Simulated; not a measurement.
Seven cases of bond dissociation energy of first-row species (electronic energies, kcal/mol); geometries: B3LYP-D3(BJ)/def2-TZVP. The cases were drawn at random from those of this class that have a high level and all functionals, leaving out states under which another spin lies or may lie. Left out are anions, K, Ca, elements past Kr, ionisation of Li, Na and Mg, pi-pi* triplets of linear molecules and other triplets made from a closed-shell parent. Runs that doubt their state, and full CI more than 15 mEh from coupled cluster, are set aside; a case stays where another high level and all functionals remain. AFQMC serves as high level only in triple zeta or larger, with a steady walk, a bar under 0.8 kcal/mol and agreement with other high levels or trials where they ran; where none ran, an unstable determinant or (outside 3d species) a high T1 diagnostic also bars it, so strongly correlated cases are thinned. No case was kept or dropped by the size of a functional's miss. High levels with a bar over 0.5 kcal/mol are left out too, and the seventh case lies inside the range of the six. Affinities count positive where energy is released, gaps as the second state minus the first. PBE is by the program in def2-TZVPD. High levels: P = CCSD(T)/CBS(cc-pVQZ,cc-pV5Z) + [CCSDT(Q) - CCSD(T)]/cc-pV5Z + [FCI - CCSDT(Q)]/cc-pVDZ + core + X2C; Q = CCSD(T)/CBS(cc-pVQZ,cc-pV5Z) + [CCSDT(Q) - CCSD(T)]/cc-pVDZ + core + X2C; R = CCSD(T)/CBS(cc-pVQZ,cc-pV5Z) + [CCSDT(Q) - CCSD(T)]/cc-pVTZ + [CCSDTQ - CCSDT(Q)]/cc-pVDZ + core + X2C; S = CCSD(T)/CBS(cc-pVTZ,cc-pVQZ) + [CCSDT(Q) - CCSD(T)]/cc-pVDZ + core + X2C. UHF or UKS for unpaired electrons; spin-orbit terms are left out. CBS(X,Y): correlation extrapolated as X^-3, Hartree-Fock from the larger set (Q,5: extrapolated as (X+1)exp(-9√X)). A bracket is a step between two methods taken in the basis named. The functionals are non-relativistic, so their misses hold any scalar relativity. '+ core + X2C': CCSD(T) terms for core correlation (cc-pwCVTZ) and scalar relativity (cc-pVTZ-DK). Full CI freezes restricted core orbitals, also for open shells; the composite that ends in it estimates full CI at the basis-set limit. For partners of very few electrons the exact lower level stands in for a higher one. The restricted determinant of C4H2 (C#CC#C, singlet) is unstable towards broken spin symmetry in at least one set run. The UHF reference of C2H ([C]#C, doublet) is spin-contaminated (<S^2> up to 0.36 over the pure value in the sets run). The UHF reference of C2H3 ([CH]=C, doublet) is spin-contaminated (<S^2> up to 0.19 over the pure value in the sets run).

```tsv
case	PBE	level	high level
C3H8O2 (SMILES O(COC)C) → CH3O (SMILES [O]C, doublet) + C2H5O (SMILES O(C)[CH2], doublet)	84.7	S	92.6
C2H4O2 (SMILES CC(=O)O) → CHO2 (SMILES O=[C]O, doublet) + CH3 (SMILES [CH3], doublet)	97.4	S	101.3
H2O (SMILES O) → HO (SMILES [OH], doublet) + H (doublet)	123.7	P	125.8
C4H2 (SMILES C(C#C)#C) → 2 C2H (SMILES [C]#C, doublet)	173.6	Q	165.3
H3BO (SMILES OB) → BH2 (SMILES [BH2], doublet) + HO (SMILES [OH], doublet)	157.7	R	158.1
C3H6 (prop-1-ene, SMILES C=CC) → C2H3 (SMILES [CH]=C, doublet) + CH3 (SMILES [CH3], doublet)	105.8	S	107.9
CH3BF2O (difluoro(methoxy)borane, SMILES COB(F)F) → BF2 (SMILES F[B]F, doublet) + CH3O (SMILES C[O], doublet)	134.1	S	withheld
```

Task: Fit a straight line from PBE to the high level over the first six rows by least squares, predict the seventh, and compare with the calculation.

Result: Means: PBE 123.82, high level 125.17. Sxx = 6179.03, Sxy = 5329.25, slope 0.8625, intercept +18.37 kcal/mol; residual standard deviation 2.6 kcal/mol. Seventh row: 0.8625·(134.1) +18.37 = 134.0 kcal/mol. The calculation gave 145.0 kcal/mol: the line differs from it by -11.0, PBE itself by -10.9.
